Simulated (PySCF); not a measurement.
Gas-phase reaction: SnH4 → SnH2 + 2 H

Computed with PySCF (xtb for GFN2) and rigid-rotor harmonic-oscillator thermochemistry at 1 bar. † marks an energy on the PBE0/def2-TZVP geometry and frequencies; other levels use their own. CCSD(T) freezes the core. Open shells (unrestricted): H (multiplicity 2); the rest are closed-shell singlets. GFN2 has no spin-polarisation term. Sn: scalar-relativistic def2 core potential, no spin-orbit coupling. SnH2: computed as isolated molecules; such fragments, hydroxides, amides, oligomers or adducts are transient or little studied in the gas. CCSD(T) isn't extrapolated to the basis-set limit; its ΔH°(298 K) is 500.7 kJ in def2-SVP and 523.6 kJ in def2-TZVPP. The harmonic model lacks anharmonicity and excited electronic states, which grow with temperature; levels with a mode under 35 cm⁻¹ are left out.

```json
[
 {"level": "BLYP/def2-TZVP†", "ΔE electronic, kJ": "519", "ΔH°(298 K), kJ": "487", "ΔS°(298 K), J/K": "230", "ΔG°(1600 K), kJ": "98"},
 {"level": "CCSD(T)/def2-SVP†", "ΔE electronic, kJ": "532", "ΔH°(298 K), kJ": "501", "ΔS°(298 K), J/K": "230", "ΔG°(1600 K), kJ": "112"},
 {"level": "GFN2-xTB", "ΔE electronic, kJ": "525", "ΔH°(298 K), kJ": "492", "ΔS°(298 K), J/K": "232", "ΔG°(1600 K), kJ": "98"},
 {"level": "HF/def2-TZVP†", "ΔE electronic, kJ": "443", "ΔH°(298 K), kJ": "411", "ΔS°(298 K), J/K": "230", "ΔG°(1600 K), kJ": "22"},
 {"level": "M06-2X/def2-TZVP†", "ΔE electronic, kJ": "538", "ΔH°(298 K), kJ": "507", "ΔS°(298 K), J/K": "230", "ΔG°(1600 K), kJ": "118"},
 {"level": "PBE/def2-TZVP†", "ΔE electronic, kJ": "525", "ΔH°(298 K), kJ": "494", "ΔS°(298 K), J/K": "230", "ΔG°(1600 K), kJ": "105"},
 {"level": "PBE0/def2-QZVP†", "ΔE electronic, kJ": "538", "ΔH°(298 K), kJ": "507", "ΔS°(298 K), J/K": "230", "ΔG°(1600 K), kJ": "118"},
 {"level": "PBE0/def2-SVP†", "ΔE electronic, kJ": "533", "ΔH°(298 K), kJ": "502", "ΔS°(298 K), J/K": "230", "ΔG°(1600 K), kJ": "113"},
 {"level": "LDA/def2-TZVP†", "ΔE electronic, kJ": "603", "ΔH°(298 K), kJ": "571", "ΔS°(298 K), J/K": "230", "ΔG°(1600 K), kJ": "182"},
 {"level": "ωB97M-V/def2-TZVP†", "ΔE electronic, kJ": "552", "ΔH°(298 K), kJ": "520", "ΔS°(298 K), J/K": "230", "ΔG°(1600 K), kJ": "131"},
 {"level": "ωB97X-V/def2-TZVP†", "ΔE electronic, kJ": "558", "ΔH°(298 K), kJ": "526", "ΔS°(298 K), J/K": "230", "ΔG°(1600 K), kJ": "137"}
]
```
ΔH° is lowest at HF/def2-TZVP† and highest at LDA/def2-TZVP†. No reference value is set beside these.
